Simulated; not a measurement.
Defect migration in Rb2AgBr3 (Pnma): Rb vacancy, charge state -1. All values below come from PBE, PAW (plane waves to 420 eV).

Cell of 48 host sites held at the relaxed PBE lattice; the Γ point alone; Fermi-Dirac width 0.01 eV, spin-restricted; finite-size errors left in. No zero-point or tunnelling terms. The charge state is imposed; whether it is stable for some Fermi level was not computed. Forms of the defect that were not tried may lie lower. The start lies 0.14 eV above the lowest site run (PBE).

One image of a converged migration path:

```
CELL_PARAMETERS angstrom
      9.84532     0.00000     0.00000
      0.00000     9.46071     0.00000
      0.00000     0.00000    19.12094
ATOMIC_POSITIONS crystal
  Rb 0.42789 0.87565 0.22330
  Rb 0.57580 0.12710 0.79057
  Rb 0.57571 0.62322 0.79052
  Rb 0.07746 0.12722 0.71478
  Rb 0.07765 0.62308 0.71471
  Rb 0.92606 0.37497 0.28327
  Rb 0.91179 0.87452 0.28742
  Rb 0.74955 0.37502 0.54295
  Rb 0.74786 0.87475 0.53994
  Rb 0.25134 0.12425 0.45680
  Rb 0.25168 0.62574 0.45670
  Rb 0.75788 0.12079 0.04162
  Rb 0.75802 0.62997 0.04171
  Rb 0.38690 0.37573 0.11300
  Rb 0.22833 0.87540 0.94548
  Ag 0.63287 0.13794 0.36210
  Ag 0.63290 0.61168 0.36204
  Ag 0.36457 0.37498 0.63558
  Ag 0.36736 0.87518 0.63204
  Ag 0.85935 0.37507 0.86764
  Ag 0.85805 0.87489 0.86036
  Ag 0.14242 0.10853 0.13773
  Ag 0.14637 0.64748 0.13745
  Br 0.62175 0.37518 0.93786
  Br 0.61762 0.87540 0.92630
  Br 0.37700 0.06431 0.06826
  Br 0.38091 0.68689 0.06738
  Br 0.87563 0.12695 0.42932
  Br 0.87605 0.62309 0.42916
  Br 0.12104 0.37512 0.57036
  Br 0.12172 0.87482 0.57017
  Br 0.68201 0.13136 0.22387
  Br 0.68182 0.61844 0.22377
  Br 0.31868 0.37515 0.77288
  Br 0.31596 0.87506 0.77139
  Br 0.81199 0.37519 0.72621
  Br 0.81180 0.87522 0.71967
  Br 0.17641 0.11602 0.27729
  Br 0.17751 0.63274 0.27665
  Br 0.50423 0.12439 0.60046
  Br 0.50428 0.62566 0.60043
  Br 0.49810 0.37501 0.41002
  Br 0.50482 0.87481 0.40211
  Br 0.02207 0.37590 0.10428
  Br 0.98361 0.87548 0.10170
  Br 0.98999 0.12153 0.89507
  Br 0.99023 0.62872 0.89506
```
Cell charge -1.

### Question
Which atoms (counted from 1) feel the largest forces?

### Answer

```json
[
 {"atom": "14", "element": "Rb", "Fx": "0.17", "Fy": "0.00", "Fz (eV/Å)": "0.48"},
 {"atom": "27", "element": "Br", "Fx": "-0.06", "Fy": "-0.03", "Fz (eV/Å)": "-0.07"},
 {"atom": "26", "element": "Br", "Fx": "-0.04", "Fy": "0.02", "Fz (eV/Å)": "-0.07"},
 {"atom": "1", "element": "Rb", "Fx": "-0.02", "Fy": "0.00", "Fz (eV/Å)": "-0.04"},
 {"atom": "23", "element": "Ag", "Fx": "0.00", "Fy": "-0.02", "Fz (eV/Å)": "-0.03"},
 {"atom": "33", "element": "Br", "Fx": "-0.03", "Fy": "-0.02", "Fz (eV/Å)": "0.00"},
 {"atom": "32", "element": "Br", "Fx": "-0.02", "Fy": "0.02", "Fz (eV/Å)": "-0.01"},
 {"atom": "13", "element": "Rb", "Fx": "0.01", "Fy": "0.00", "Fz (eV/Å)": "-0.03"}
]
```
